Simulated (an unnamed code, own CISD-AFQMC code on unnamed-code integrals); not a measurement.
CH4BN, SMILES `B[C]N` (lower singlet) (charge 0, multiplicity 1). This singlet lies 1.53 eV below the relaxed triplet at the level frozen-core CCSD(T)/cc-pVTZ // PBE0-D3(BJ)/def2-TZVP (unnamed code).

Cartesian coordinates (Å):
SMILES: B[C]N
```xyz
7

B      1.3214     0.1765     0.3269
C     -0.0602    -0.0077     0.2319
N     -1.3187    -0.1762     0.1451
H      1.7520     1.2929     0.3316
H      2.0247    -0.7887     0.4006
H     -1.7976    -0.2735    -0.7455
H     -1.9215    -0.2233     0.9615
```
Charge 0, spin multiplicity 1.

Frozen-core correlation energies in cc-pVDZ at a geometry from PBE0-D3(BJ)/def2-TZVP, on an HF energy of -119.27025 Ha (<S^2> = 0.00). Wave-function levels are from the unnamed code, the walk from an own CISD-AFQMC code on the unnamed code integrals (time step 0.005/Ha, trial state from CCSD amplitudes, largest double 0.07).

```
level     correlation energy (mHa)
--------  ------------------------
MP2                         -374.7
CCSD                        -412.1
CCSD(T)                     -425.8
CCSDT(Q)                    -427.8
```

### Question
What correlation energy does phaseless AFQMC give, and where does it lie among these levels?

### Answer
-427.2 ± 0.3 mHa (one standard error). AFQMC minus each level: MP2 -52.5 mHa, CCSD -15.1 mHa, CCSD(T) -1.4 mHa, CCSDT(Q) +0.6 mHa.
